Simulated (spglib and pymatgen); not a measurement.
```yaml
crystal:
  lattice:
    - [-2.37298, 2.37298, 5.57792]
    - [2.37298, -2.37298, 5.57792]
    - [2.37298, 2.37298, -5.57792]
  atoms:
    - { symbol: Ba, position: [0.00000, 0.00000, 0.00000] }
    - { symbol: Sb, position: [0.63616, 0.63616, 0.00000] }
    - { symbol: Sb, position: [0.36384, 0.36384, 0.00000] }
    - { symbol: Pd, position: [0.25000, 0.75000, 0.50000] }
    - { symbol: Pd, position: [0.75000, 0.25000, 0.50000] }
```

Compute the reciprocal basis b1, b2, b3 (a_i·b_j = 2π δ_ij).

rows in 1/Å:
```
0.0000  1.3239  0.5632
1.3239  0.0000  0.5632
1.3239  1.3239  0.0000
```

Zone volume 1.974 Å⁻³.

How many irreducible k-points remain of a Γ-centred 14×14×14 mesh, with time reversal?

244 of 2744.

Structure: Materials Project mp-6963, relaxed with DFT. (spglib and pymatgen; tolerance 0.01 Å.)
